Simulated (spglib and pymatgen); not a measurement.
**Hf₉Re₄O₃: a form to analyse**

The cell below is in an arbitrary setting: basis, origin, orientation and order of atoms are not standard.

```yaml
crystal:
  lattice:
    - [-4.09329, -8.48863, -13.97990]
    - [3.49255, -2.03652, -7.37366]
    - [7.70664, -3.35807, -0.21746]
  atoms:
    - { symbol: Hf, position: [0.19902, 0.93185, 0.05607] }
    - { symbol: Hf, position: [0.69902, 0.12417, 0.95991] }
    - { symbol: Hf, position: [0.57630, 0.57153, 0.03911] }
    - { symbol: Hf, position: [0.69902, 0.72993, 0.35415] }
    - { symbol: Hf, position: [0.07630, 0.97537, 0.33719] }
    - { symbol: Hf, position: [0.38766, 0.60275, 0.89865] }
    - { symbol: Hf, position: [0.57630, 0.57153, 0.43335] }
    - { symbol: Hf, position: [0.19902, 0.32609, 0.05607] }
    - { symbol: Hf, position: [0.07630, 0.36961, 0.33719] }
    - { symbol: Hf, position: [0.88766, 0.05477, 0.49461] }
    - { symbol: Hf, position: [0.88766, 0.69871, 0.49461] }
    - { symbol: Hf, position: [0.88766, 0.69871, 0.85067] }
    - { symbol: Hf, position: [0.07630, 0.97537, 0.73143] }
    - { symbol: Hf, position: [0.69902, 0.72993, 0.95991] }
    - { symbol: Hf, position: [0.57630, 0.17729, 0.43335] }
    - { symbol: Hf, position: [0.38766, 0.60275, 0.54259] }
    - { symbol: Hf, position: [0.19902, 0.32609, 0.66183] }
    - { symbol: Hf, position: [0.38766, 0.24669, 0.89865] }
    - { symbol: O, position: [0.13766, 0.15073, 0.69663] }
    - { symbol: O, position: [0.13766, 0.15073, 0.19663] }
    - { symbol: O, position: [0.13766, 0.65073, 0.69663] }
    - { symbol: O, position: [0.63766, 0.15073, 0.19663] }
    - { symbol: O, position: [0.63766, 0.15073, 0.69663] }
    - { symbol: O, position: [0.63766, 0.65073, 0.19663] }
    - { symbol: Re, position: [0.38766, 0.26089, 0.55679] }
    - { symbol: Re, position: [0.88766, 0.37105, 0.83647] }
    - { symbol: Re, position: [0.38766, 0.93041, 0.55679] }
    - { symbol: Re, position: [0.63766, 0.65073, 0.69663] }
    - { symbol: Re, position: [0.38766, 0.26089, 0.22631] }
    - { symbol: Re, position: [0.88766, 0.04057, 0.83647] }
    - { symbol: Re, position: [0.13766, 0.65073, 0.19663] }
    - { symbol: Re, position: [0.88766, 0.04057, 0.16695] }
```

### Question
Determine the space group and list the independent atoms.

### Answer
Hexagonal, point group 6/mmm, Pearson symbol hP32; the primitive cell holds 32 atoms. Sites, in one of the equivalent choices of origin:

Space group P6₃/mmc (No. 194); a = 8.4093 Å, b = 8.4093 Å, c = 8.4912 Å, α = 90.00°, β = 90.00°, γ = 120.00°

```csv
atom,site,symmetry,x,y,z
Hf,6h,mm2,0.0960,0.5480,0.2500
Hf,12k,.m.,0.4038,0.2019,0.0614
Re,6h,mm2,0.1102,0.2203,0.2500
Re,2a,-3m.,0.0000,0.0000,0.0000
O,6g,.2/m.,0.5000,0.5000,0.5000
```

The structure is the DFT-relaxed one (GGA, GGA+U or r2SCAN) of Materials Project entry mp-1212448. Worked out with spglib and pymatgen to 0.01 Å.
